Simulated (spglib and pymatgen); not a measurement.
Total pair distribution g(r) of the ideal crystal, all pairs weighted alike, broadened by a Gaussian of σ = 0.08 Å:

```csv
r (Å),g(r)
2.1,0.00
2.2,0.01
2.3,0.32
2.4,1.96
2.5,3.27
2.6,3.78
2.7,3.04
2.8,1.44
2.9,1.88
3.0,0.94
3.1,0.12
3.2,0.28
3.3,0.71
3.4,0.39
3.5,0.23
3.6,1.20
3.7,1.63
3.8,0.57
3.9,0.28
4.0,0.19
4.1,0.51
4.2,0.91
4.3,0.84
4.4,1.75
4.5,1.83
4.6,1.90
4.7,2.20
4.8,0.77
4.9,0.06
5.0,0.06
5.1,0.66
5.2,1.67
5.3,1.39
5.4,0.64
5.5,0.13
5.6,0.13
5.7,0.92
5.8,2.29
5.9,2.36
6.0,1.38
```

### Question
Which structure gives this pair distribution?
A) LiFeP, P4/nmm, origin choice 1 (No. 129), a = b = 3.6669 Å, c = 5.8293 Å, α = β = γ = 90.00°
B) Li2FeBr4, Cmmm (No. 65), a = 7.8882 Å, b = 11.0044 Å, c = 3.8062 Å, α = β = γ = 90.00°
C) LiFeAs, P4/nmm, origin choice 1 (No. 129), a = b = 3.6727 Å, c = 6.5767 Å, α = β = γ = 90.00°
D) LiEuAs, Pnma (No. 62), a = 7.4526 Å, b = 4.4494 Å, c = 7.9468 Å, α = β = γ = 90.00°

### Answer
C, LiFeAs, P4/nmm, origin choice 1 (No. 129), a = b = 3.6727 Å, c = 6.5767 Å, α = β = γ = 90.00°

Other candidates: Li2FeBr4, DFT-relaxed, Materials Project mp-22967; LiEuAs, DFT-relaxed, Materials Project mp-1095352; LiFeP, DFT-relaxed, Materials Project mp-20049.

Coordinates from mp-21471 of the Materials Project (computed, not measured). By spglib and pymatgen, symprec 0.01 Å.
